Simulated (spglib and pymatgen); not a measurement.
## Nb$_{3}$Ag$_{2}$TeS$_{6}$: one structure

```yaml
crystal:
  lattice:
    - [8.30216, 0.00000, 0.00000]
    - [0.00000, 5.01648, 2.89046]
    - [0.00000, -5.01648, 2.89046]
  atoms:
    - { symbol: Nb, position: [0.50000, 0.69538, 0.03418] }
    - { symbol: Nb, position: [0.50000, 0.03418, 0.69538] }
    - { symbol: Nb, position: [0.50000, 0.37188, 0.37188] }
    - { symbol: Ag, position: [0.00000, 0.35129, 0.66705] }
    - { symbol: Ag, position: [0.00000, 0.66705, 0.35129] }
    - { symbol: Te, position: [0.00000, 0.03549, 0.03549] }
    - { symbol: S, position: [0.69182, 0.69981, 0.36685] }
    - { symbol: S, position: [0.30818, 0.36685, 0.69981] }
    - { symbol: S, position: [0.30818, 0.69981, 0.36685] }
    - { symbol: S, position: [0.69182, 0.36685, 0.69981] }
    - { symbol: S, position: [0.31676, 0.03416, 0.03416] }
    - { symbol: S, position: [0.68324, 0.03416, 0.03416] }
```

### Question
Give the reciprocal lattice vectors (with 2π) and the volume of the Brillouin zone.

### Answer
rows in 1/Å:
```
 0.7568   0.0000   0.0000
 0.0000   0.6263   1.0869
 0.0000  -0.6263   1.0869
```

Zone volume 1.030 Å⁻³.

### Question
Reduce the Γ-centred 3×5×5 Monkhorst–Pack mesh by symmetry and time reversal: how many points are left?

### Answer
18 of 75.

Structure: Materials Project mp-1220648, relaxed with DFT. Analysis: spglib and pymatgen, 0.01 Å.
